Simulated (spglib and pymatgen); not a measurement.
YCo5 structure problem

Space group P6/mmm (No. 191); a = b = 4.9276 Å, c = 3.9607 Å, α = β = 90.00°, γ = 120.00°

```
atom  site  symmetry       x       y       z
----  ----  --------  ------  ------  ------
Y       1a     6/mmm  0.0000  0.0000  0.0000
Co      2c      -6m2  0.3333  0.6667  0.0000
Co      3g       mmm  0.5000  0.5000  0.5000
```

Problem. List the spots of the zero-order Laue zone for the beam along [112].

Solution. one of each Friedel pair, out to 0.98 1/Å (kinematic intensities, thin crystal, no double diffraction; above 0.5 % of the strongest):

```csv
hkl,g (1/Å),d (Å),I (%)
1 -1 0,0.234,4.267,2.7
2 -2 0,0.469,2.134,62
1 1 -1,0.478,2.092,100
2 0 -1,0.532,1.878,30
0 2 -1,0.532,1.878,30
3 -1 -1,0.669,1.494,4.9
1 -3 1,0.669,1.494,4.9
3 -3 0,0.703,1.422,13
4 -4 0,0.937,1.067,14
2 2 -2,0.956,1.046,49
3 1 -2,0.984,1.016,0.6
1 3 -2,0.984,1.016,0.6
```

The structure is the DFT-relaxed one (GGA, GGA+U or r2SCAN) of Materials Project entry mp-2827. (spglib and pymatgen; tolerance 0.01 Å.)
